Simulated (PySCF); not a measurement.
Gas-phase reaction: 3 GeH₂F₂ + Ge₂H₆ → 3 GeH₄ + 2 GeF₃

Computed with PySCF and rigid-rotor harmonic-oscillator thermochemistry at 1 bar. † marks an energy on the PBE0/def2-TZVP geometry and frequencies; other levels use their own. 6-31G* has spherical d functions here. Open shells (unrestricted): GeF₃ (multiplicity 2); the rest are closed-shell singlets. B3LYP is the form with VWN-RPA correlation. Ge: all electrons, no relativistic terms. GeH₂F₂, GeF₃: computed as isolated molecules; such fragments, hydroxides, amides, oligomers or adducts are transient or little studied in the gas.

```
level              ΔH°(298 K), kJ
-----------------  --------------
B3LYP/6-31G*           (withheld)
B3LYP/def2-TZVP†              262
BLYP/def2-TZVP†               236
PBE/def2-SVP                  258
PBE0/def2-QZVP†        (withheld)
PBE0/def2-TZVP         (withheld)
r2SCAN/def2-TZVP†             265
```

Complete the blanks.


- B3LYP/6-31G*, ΔH°(298 K), kJ: 248
- PBE0/def2-QZVP†, ΔH°(298 K), kJ: 278
- PBE0/def2-TZVP, ΔH°(298 K), kJ: 278
